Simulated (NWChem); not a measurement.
Molecule: C2H4BFO2; SMILES O=CB(CF)O

```xyz
10

O     -0.9677    -2.1420     0.3807
C      0.1429    -1.6592     0.3344
B      0.3570    -0.0827     0.1343
O      1.6078     0.3979     0.0909
C     -0.8634     0.9063    -0.0116
F     -0.3788     2.1998    -0.1709
H      1.0464    -2.3228     0.4328
H      1.5920     1.3600    -0.0336
H     -1.4966     0.6458    -0.8787
H     -1.5229     0.8714     0.8741
```
Atoms are numbered in this order, from 1.

Results from NWChem. Pople sets run with spherical d functions. Structure relaxed at the PBE0/def2-SVP level. GIAO values for the isolated, static molecule; σ is the absolute isotropic shielding, δ = σ(reference) − σ with the isolated reference molecule computed at the same levels (11B: boron trifluoride, 13C: tetramethylsilane, 1H: tetramethylsilane, 17O: water).

Task: Estimate the computed values for Hartree-Fock/6-31G*. Quantities: δ O1 (ppm); δ C2 (ppm); δ B3 (ppm); δ O4 (ppm); δ C5 (ppm); δ H7 (ppm); δ H8 (ppm).

Result: 
| Quantity | Value |
|---|---|
| δ O1 (ppm) | 850.5 |
| δ C2 (ppm) | 218.7 |
| δ B3 (ppm) | 27.4 |
| δ O4 (ppm) | 123.3 |
| δ C5 (ppm) | 67.7 |
| δ H7 (ppm) | 11.13 |
| δ H8 (ppm) | 6.54 |
